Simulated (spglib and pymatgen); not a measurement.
LaAl2BRu2 structure problem

```cif
data_Al2BLaRu2
_chemical_formula_sum 'La1 Al2 B1 Ru2'
_space_group_name_H-M_alt 'P4/mmm'
_space_group_IT_number 123
_space_group_name_Hall '-P 4 2'
_cell_length_a 4.22935
_cell_length_b 4.22935
_cell_length_c 5.67992
_cell_angle_alpha 90.000
_cell_angle_beta 90.000
_cell_angle_gamma 90.000
loop_
_atom_site_label
_atom_site_type_symbol
_atom_site_symmetry_multiplicity
_atom_site_Wyckoff_symbol
_atom_site_fract_x
_atom_site_fract_y
_atom_site_fract_z
_atom_site_occupancy
La1 La 1 b 0.00000 0.00000 0.50000 1
Al1 Al 2 h 0.50000 0.50000 0.25423 1
B1 B 1 a 0.00000 0.00000 0.00000 1
Ru1 Ru 2 f 0.00000 0.50000 0.00000 1
```

**Question.** List the strongest reflections for Cu Kα radiation (λ = 1.54184 Å).

**Answer.** Simulated powder pattern, Cu Kα, λ = 1.54184 Å (kinematic, ideal powder, no thermal factors, no anomalous dispersion; the 30 strongest lines at most, above 1 %, up to 2θ = 90°):

```csv
2θ (°),d (Å),I/Imax (%),hkl
15.60,5.680,11,(001)
21.01,4.229,11,(100)
26.27,3.392,26,(101)
31.50,2.840,24,(002)
33.88,2.646,100,(111)
38.17,2.358,25,(102)
42.76,2.115,37,(200)
43.97,2.059,6.0,(112)
45.79,1.982,2.3,(201)
48.11,1.891,2.5,(210)
50.88,1.795,8.7,(211)
52.99,1.728,4.2,(103)
54.07,1.696,20,(202)
57.62,1.600,20,(113)
58.64,1.574,14,(212)
62.07,1.495,12,(220)
65.76,1.420,5.0,(004)
68.59,1.368,1.8,(301)
70.36,1.338,3.6,(213)
71.28,1.323,8.4,(222)
72.62,1.302,21,(311)
75.25,1.263,3.3,(302)
79.16,1.210,1.9,(312)
81.68,1.179,11,(204)
84.30,1.149,2.1,(321)
85.51,1.136,1.0,(214)
85.97,1.131,1.1,(303)
89.78,1.092,12,(313)
```

Structure: Materials Project mp-1018738, relaxed with DFT. Worked out with spglib and pymatgen to 0.01 Å.
